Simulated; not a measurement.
# Preparing Rb2LiYF6 (Fm-3m) as a host crystal, part 3 of 3

Aim: the runs on the perfect crystal Rb2LiYF6 (Fm-3m) that a defect calculation needs first.

Plane-wave PAW DFT, PBEsol; relaxation of the host's cell and atoms; PAW set soft_1 (the session's first sound run).

So far. Step 3 (Dielectric tensors of the host): The electronic dielectric tensor is isotropic, 2.27. The static dielectric tensor is isotropic, 10.04.

## Step 7: Defect free supercell relaxed from displaced atoms

This step: plane-wave PAW DFT, PBEsol; relaxation of the defect-free supercell from random displacements, a test of the host's stability; PAW set soft_1.

pristine.rattled/input.yaml

```yaml
crystal:
  lattice:
    - [8.5184159459, 0.0, 0.0]
    - [0.0, 8.5184159459, 0.0]
    - [0.0, 0.0, 8.5184159459]
  atoms:
    - { symbol: Rb, position: [0.25, 0.25, 0.75] }
    - { symbol: Rb, position: [0.25, 0.75, 0.25] }
    - { symbol: Rb, position: [0.75, 0.25, 0.25] }
    - { symbol: Rb, position: [0.75, 0.75, 0.75] }
    - { symbol: Rb, position: [0.25, 0.25, 0.25] }
    - { symbol: Rb, position: [0.25, 0.75, 0.75] }
    - { symbol: Rb, position: [0.75, 0.25, 0.75] }
    - { symbol: Rb, position: [0.75, 0.75, 0.25] }
    - { symbol: Li, position: [0.0, 0.0, 0.5] }
    - { symbol: Li, position: [0.0, 0.5, 0.0] }
    - { symbol: Li, position: [0.5, 0.0, 0.0] }
    - { symbol: Li, position: [0.5, 0.5, 0.5] }
    - { symbol: "Y", position: [0.0, 0.0, 0.0] }
    - { symbol: "Y", position: [0.0, 0.5, 0.5] }
    - { symbol: "Y", position: [0.5, 0.0, 0.5] }
    - { symbol: "Y", position: [0.5, 0.5, 0.0] }
    - { symbol: F, position: [0.2532704807, 0.0, 0.0] }
    - { symbol: F, position: [0.2532704807, 0.5, 0.5] }
    - { symbol: F, position: [0.7532704807, 0.0, 0.5] }
    - { symbol: F, position: [0.7532704807, 0.5, 0.0] }
    - { symbol: F, position: [0.0, 0.0, 0.2532704807] }
    - { symbol: F, position: [0.0, 0.5, 0.7532704807] }
    - { symbol: F, position: [0.5, 0.0, 0.7532704807] }
    - { symbol: F, position: [0.5, 0.5, 0.2532704807] }
    - { symbol: F, position: [0.2467295193, 0.0, 0.5] }
    - { symbol: F, position: [0.2467295193, 0.5, 0.0] }
    - { symbol: F, position: [0.7467295193, 0.0, 0.0] }
    - { symbol: F, position: [0.7467295193, 0.5, 0.5] }
    - { symbol: F, position: [0.0, 0.2532704807, 0.0] }
    - { symbol: F, position: [0.0, 0.7532704807, 0.5] }
    - { symbol: F, position: [0.5, 0.2532704807, 0.5] }
    - { symbol: F, position: [0.5, 0.7532704807, 0.0] }
    - { symbol: F, position: [0.0, 0.2467295193, 0.5] }
    - { symbol: F, position: [0.0, 0.7467295193, 0.0] }
    - { symbol: F, position: [0.5, 0.2467295193, 0.0] }
    - { symbol: F, position: [0.5, 0.7467295193, 0.5] }
    - { symbol: F, position: [0.0, 0.0, 0.7467295193] }
    - { symbol: F, position: [0.0, 0.5, 0.2467295193] }
    - { symbol: F, position: [0.5, 0.0, 0.2467295193] }
    - { symbol: F, position: [0.5, 0.5, 0.7467295193] }
basis:
  ecutwfc: 420
  xc_grid: 2
hamiltonian:
  xc: pbesol
  pseudopotentials: { kind: paw, paw: { folder: soft_1 }, xc_functional: pbe }
kpoints:
  mp_grid: { grid: [1, 1, 1], shift: [0.25, 0.25, 0.25] }
scf:
  occupations: { method: fermi_dirac, width: 0.01 }
  max_iter: 80
output:
  forces: true
relax:
  f_tol: 0.01
  max_steps: 120
  random_displacement: { amplitude: 0.08, seed: 8056 }
checkpoint:
  write: "../pristine.rattled.run"
  compress: false
  write_wavefunctions: false
  write_every: 100000
```

The run is started by

```
$ dft run input.yaml --threads 8 --pin off --max-ram 15073MiB --backend cpu --events-out ev --progress --plain --runs-dir out
```

Numbers of over 12 decimals in the logs are rounded to 6 here.

The log of the run:

```text
[...]
Crystal: 40 atoms, lattice volume = 618.125 Å³
Basis set: ecut = 420 eV, 12053 PW (Γ), exchange–correlation on 120×120×120 points (8 copies of the dense FFT grid, shifted against one another)
Bands: 188, of which v1, the nominal top of the filled ones, is band 148 counted from 1 (147 counted from 0)
Symmetry: 1 space group operations
k-points: 1
[...]
SCF iter   1: F=—  HF=-61038.209210 eV  |F-HF|=—  |Δ(HF+E_count)|=         —  Δρ=1.48e-1  dr2=1.30e2  ethr=3.10e-3  ⟨swp⟩=6.0  Hψ=714  notcnv=0  defer=6
[...]
SCF iter   9: F=-61005.208071 eV  HF=-61005.208071 eV  |F-HF|=4.36e-7  |Δ(HF+E_count)|=   9.16e-7  Δρ=1.39e-5  dr2=8.16e-7  ethr=8.45e-10  ⟨swp⟩=4.0  Hψ=546  notcnv=0
SCF 1 converged in 9 iterations: F = -61005.208071 eV  dr2 = 8.16e-7
[...]
relax step   1: F+E_penalty+E_count = -61005.20807100 eV  Δ(F+E_penalty+E_count) = +0.000e0 eV  max|allowed force component| = 2.103e0 eV/Å  Δτ_max = 0.0000 Å  (9 SCF iters, dr2 threshold 2.50e-6 eV, accepted)
[...]
relax step   2: F+E_penalty+E_count = -61005.60674325 eV  Δ(F+E_penalty+E_count) = -3.987e-1 eV  max|allowed force component| = 3.394e-1 eV/Å  Δτ_max = 0.1948 Å  (6 SCF iters, dr2 threshold 1.00e-4 eV, accepted)
relax step   3: F+E_penalty+E_count = -61005.85305342 eV  Δ(F+E_penalty+E_count) = -2.463e-1 eV  max|allowed force component| = 1.698e-2 eV/Å  Δτ_max = 0.1680 Å  (7 SCF iters, dr2 threshold 7.20e-6 eV, accepted)
SCF iter   1: F=—  HF=-61005.859831 eV  |F-HF|=—  |Δ(HF+E_count)|=         —  Δρ=1.12e-3  dr2=7.23e-3  ethr=4.42e-5  ⟨swp⟩=3.0  Hψ=305  notcnv=0  defer=36
[...]
SCF iter   6: F=-61005.854434 eV  HF=-61005.854434 eV  |F-HF|=1.20e-8  |Δ(HF+E_count)|=   8.15e-7  Δρ=3.49e-6  dr2=5.64e-8  ethr=3.38e-11  ⟨swp⟩=3.0  Hψ=705  notcnv=0
SCF 4 converged in 6 iterations: F = -61005.854434 eV  dr2 = 5.64e-8
relax step   4: F+E_penalty+E_count = -61005.85443435 eV  Δ(F+E_penalty+E_count) = -1.381e-3 eV  max|allowed force component| = 1.772e-3 eV/Å  Δτ_max = 0.0152 Å  (6 SCF iters, accepted)
SCF converged after 6 iterations
Free energy (F): -61005.854434 eV
[...]
Internal energy: -61005.854434 eV  (E = F + TS)
E sigma→0 (E₀):  -61005.854434 eV
Fermi energy:    6.218085 eV
[...]
--- Forces (eV/Å), atoms counted from 1 ---
  atom   1  Rb    -0.00007167     0.00074886     0.00026762
  atom   2  Rb     0.00129862    -0.00049623     0.00028815
  atom   3  Rb     0.00103092     0.00046165     0.00072821
  atom   4  Rb    -0.00040199     0.00139879     0.00085683
  atom   5  Rb    -0.00112242     0.00015232     0.00018712
  atom   6  Rb    -0.00001071    -0.00055764     0.00012979
  atom   7  Rb    -0.00015679    -0.00126087    -0.00129290
  atom   8  Rb    -0.00123256    -0.00047011    -0.00079805
  atom   9  Li     0.00054505     0.00024619    -0.00017102
  atom  10  Li     0.00014459     0.00019511     0.00009290
  atom  11  Li    -0.00045654     0.00064446     0.00088601
  atom  12  Li     0.00008654    -0.00034353    -0.00047995
  atom  13  Y     -0.00003625     0.00007107     0.00020637
  atom  14  Y     -0.00046275     0.00026156     0.00000695
  atom  15  Y     -0.00025105     0.00008775     0.00008542
  atom  16  Y      0.00029754    -0.00078624    -0.00025186
  atom  17  F      0.00025747     0.00008634     0.00050433
  atom  18  F     -0.00005663    -0.00040499     0.00002476
  atom  19  F      0.00022748    -0.00001761     0.00046870
  atom  20  F      0.00076987    -0.00014117     0.00020750
  atom  21  F      0.00046485     0.00092299     0.00047851
  atom  22  F      0.00097616     0.00084414     0.00050984
  atom  23  F      0.00004249     0.00064985    -0.00018306
  atom  24  F      0.00008588     0.00062038     0.00089919
  atom  25  F     -0.00061414    -0.00006642    -0.00084766
  atom  26  F     -0.00012553     0.00013725    -0.00045869
  atom  27  F     -0.00017269     0.00020009    -0.00022514
  atom  28  F     -0.00092015     0.00003917    -0.00003555
  atom  29  F      0.00032091     0.00025672     0.00023405
  atom  30  F      0.00034669     0.00094354     0.00013572
  atom  31  F     -0.00003865     0.00041524    -0.00104617
  atom  32  F      0.00130379    -0.00003801     0.00029340
  atom  33  F     -0.00050319     0.00003069    -0.00019125
  atom  34  F     -0.00025210    -0.00021953    -0.00003119
  atom  35  F     -0.00021549    -0.00070352     0.00052951
  atom  36  F     -0.00005144    -0.00045410    -0.00060119
  atom  37  F      0.00011855    -0.00058077    -0.00002802
  atom  38  F      0.00003364    -0.00006511    -0.00033093
  atom  39  F     -0.00038884    -0.00103226    -0.00091852
  atom  40  F     -0.00075833    -0.00177208    -0.00014769
  max |Σ_I F_I| component: 5.11e-5 eV/Å
--- Relaxed structure (4 steps of the walk, 4 accepted, 0 SCFs on fresh bases) ---
  F+E_penalty+E_count = -61005.85443435 eV   max|allowed force component| = 1.772e-3 eV/Å
  atoms:
    - { symbol: Rb, position: [0.250104, 0.249713, 0.750020] }
    - { symbol: Rb, position: [0.249965, 0.749870, 0.250027] }
    - { symbol: Rb, position: [0.749956, 0.249759, 0.249927] }
    - { symbol: Rb, position: [0.750141, 0.749622, 0.749914] }
    - { symbol: Rb, position: [0.250120, 0.249631, 0.249883] }
    - { symbol: Rb, position: [0.249955, 0.749748, 0.749881] }
    - { symbol: Rb, position: [0.749982, 0.249845, 0.750056] }
    - { symbol: Rb, position: [0.750093, 0.749714, 0.250017] }
    - { symbol: Li, position: [-3.782930724490969e-5, -0.000235, 0.500005] }
    - { symbol: Li, position: [3.57904203565846e-5, 0.499702, -1.569065364043888e-5] }
    - { symbol: Li, position: [0.500085, -0.000366, -0.000160] }
    - { symbol: Li, position: [0.500026, 0.499806, 0.500030] }
    - { symbol: Y, position: [-1.5656094063893482e-5, -0.000279, -7.265811520612683e-5] }
    - { symbol: Y, position: [9.427499188131441e-5, 0.499620, 0.499928] }
    - { symbol: Y, position: [0.500098, -0.000252, 0.500035] }
    - { symbol: Y, position: [0.499965, 0.499866, -1.4769678554898712e-5] }
    - { symbol: F, position: [0.253259, -0.000109, -9.498771138130372e-5] }
    - { symbol: F, position: [0.253363, 0.499827, 0.500034] }
    - { symbol: F, position: [0.753365, -0.000199, 0.499942] }
    - { symbol: F, position: [0.753242, 0.499937, 3.1516995889896626e-5] }
    - { symbol: F, position: [7.357988822753241e-5, -0.000435, 0.253202] }
    - { symbol: F, position: [-3.584304360655512e-5, 0.499547, 0.753206] }
    - { symbol: F, position: [0.500140, -0.000454, 0.753309] }
    - { symbol: F, position: [0.500011, 0.499593, 0.253246] }
    - { symbol: F, position: [0.246823, -0.000374, 0.500060] }
    - { symbol: F, position: [0.246699, 0.499622, -7.579652276151544e-5] }
    - { symbol: F, position: [0.746714, -0.000406, -1.4958384718236612e-5] }
    - { symbol: F, position: [0.746821, 0.499609, 0.499887] }
    - { symbol: F, position: [-0.000110, 0.252993, 6.824512808631312e-5] }
    - { symbol: F, position: [1.1521647190532264e-5, 0.752903, 0.500066] }
    - { symbol: F, position: [0.500042, 0.253021, 0.500346] }
    - { symbol: F, position: [0.499813, 0.753127, 0.000210] }
    - { symbol: F, position: [0.000155, 0.246362, 0.499816] }
    - { symbol: F, position: [9.263154170802699e-5, 0.746448, -0.000193] }
    - { symbol: F, position: [0.500084, 0.246583, -0.000319] }
    - { symbol: F, position: [0.500120, 0.746480, 0.499805] }
    - { symbol: F, position: [-7.142659697389527e-5, -0.000199, 0.746658] }
    - { symbol: F, position: [4.53844089459215e-5, 0.499741, 0.246663] }
    - { symbol: F, position: [0.499995, 2.2185518218747606e-5, 0.246766] }
    - { symbol: F, position: [0.500083, 0.500116, 0.746708] }
```

Run time: 8.6 s. Hardware: 8 threads of Arm Neoverse V2, shared host; peak memory 1 GiB; 58 s of CPU time.

The steps of the relaxation:

```csv
step,energy less that of the first step (eV),largest force component (eV/Å)
1,0.0000,2.1028
2,-0.3987,0.3394
3,-0.6450,0.0170
4,-0.6464,0.0018
```

The relaxation ends 16 meV an atom lower than the displaced start, with a largest force component of 0.0018 eV/Å.

## Step 8: Summary of results

```yaml
primitive_cell_vectors_lengths: 6.023, 6.023, 6.023 Å
electronic_dielectric_constant: 2.27
static_dielectric_constant: 10.04
gap_on_the_k_mesh_of_the_response_run_pbesol: 7.09 eV
supercell_relaxed_in_its_symmetry_less_the_displaced_and_relaxed_one: 0.000 eV
energy_an_atom_at_one_point_at_less_that_on_the_dense_mesh: 0.000 eV
```

Step 7: The energy fell by 0.646 eV from the randomly displaced start; the atoms end within 0.005 Å of the sites as typed, once the mean shift is taken out. The displaced cell ends within 0.01 eV of the symmetric one relaxed in its symmetry, so no lower structure shows in this supercell. The k-mesh can miss the band edges, so this gap is an upper bound at this level. All at zero temperature.

[Logs are printed without paths, hosts, clocks, repeated set-up lines and the standing remarks that a program may print on its own settings, such as how far it seeks lower states.]

[Hosts, paths, dates, database ids (printed as entryN), source tags and the programs' standing remarks are cut or masked in the printed files.]

[Runs of the host that timed out are not shown.]

[For some hosts the program warned that the k-mesh of the response run may be too coarse for force constants and the static dielectric constant; such warnings are not always shown.]
